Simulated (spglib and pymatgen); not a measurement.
Space group Pmmm (No. 47); a = 4.667 Å, b = 4.702 Å, c = 9.374 Å, α = β = γ = 90.00°

```json
[
 {"atom": "Tb", "site": "2q", "symmetry": "mm2", "x": "0.0000", "y": "0.0000", "z": "0.2451"},
 {"atom": "In", "site": "2t", "symmetry": "mm2", "x": "0.5000", "y": "0.5000", "z": "0.2517"},
 {"atom": "In", "site": "1g", "symmetry": "mmm", "x": "0.0000", "y": "0.5000", "z": "0.5000"},
 {"atom": "Sn", "site": "1e", "symmetry": "mmm", "x": "0.0000", "y": "0.5000", "z": "0.0000"},
 {"atom": "Sn", "site": "1d", "symmetry": "mmm", "x": "0.5000", "y": "0.0000", "z": "0.5000"},
 {"atom": "Sn", "site": "1b", "symmetry": "mmm", "x": "0.5000", "y": "0.0000", "z": "0.0000"}
]
```

**Question.** Decompose the zone-centre vibrations into irreducible representations and say which are IR or Raman active.

**Answer.** Point group mmm, 8 atoms in the primitive cell, 24 modes. Γ = 2Ag + 2B2g + 2B3g + 6B1u + 6B2u + 6B3u. Acoustic: B1u + B2u + B3u. IR active: 5B1u + 5B2u + 5B3u. Raman active: 2Ag + 2B2g + 2B3g. Silent: none. (Labels as in phonopy's character tables, standard setting.)

The structure is the DFT-relaxed one (GGA, GGA+U or r2SCAN) of Materials Project entry mp-1217728. By spglib and pymatgen, symprec 0.01 Å.
